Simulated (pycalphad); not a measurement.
CALPHAD calculation (pycalphad, COST 507 light-alloy database (1999)), 1 atm. The database dates from 1999; later assessments differ in places, in temperatures and in the compounds included. Kinetics are ignored, which matters at the lower temperatures.

How does the equilibrium phase assembly of Ti-51Nb (at.%) change on cooling from 2850 K to 500 K?


```
T (K)      phases above     phases below
------  ---------------  ---------------
2328.4           LIQUID  BCC_A2 + LIQUID
2213.8  BCC_A2 + LIQUID           BCC_A2
849.3            BCC_A2  BCC_A2 + HCP_A3
```
Changes were sought between steps of 50 K, so a narrower field can be missed.

BCC_A2 is bcc; HCP_A3 is hcp.
